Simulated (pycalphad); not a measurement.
# Effect of Sn content in Al-Zn-Sn

Computed with pycalphad from the COST 507 light-alloy database (1999), at 1 atm. The database dates from 1999; later assessments differ in places, in temperatures and in the compounds included. Amounts are mole fractions of atoms.

```json
[
 {"alloy": "Al-0.7456Zn-4.4Sn (wt.%)", "liquidus (K)": "926", "first solid": "FCC_A1", "solidus (K)": "500", "phases at 360 K": "FCC_A1 0.99, BCT_A5 0.01"},
 {"alloy": "Al-0.6764Zn-16Sn (wt.%)", "liquidus (K)": "909", "first solid": "FCC_A1", "solidus (K)": "500", "phases at 360 K": "FCC_A1 0.96, BCT_A5 0.04"},
 {"alloy": "Al-0.602Zn-28.49Sn (wt.%)", "liquidus (K)": "892", "first solid": "FCC_A1", "solidus (K)": "500", "phases at 360 K": "FCC_A1 0.92, BCT_A5 0.08"},
 {"alloy": "Al-0.5423Zn-38.49Sn (wt.%)", "liquidus (K)": "881", "first solid": "FCC_A1", "solidus (K)": "500", "phases at 360 K": "FCC_A1 0.87, BCT_A5 0.13"}
]
```

FCC_A1 is fcc; BCT_A5 is bct (Sn).
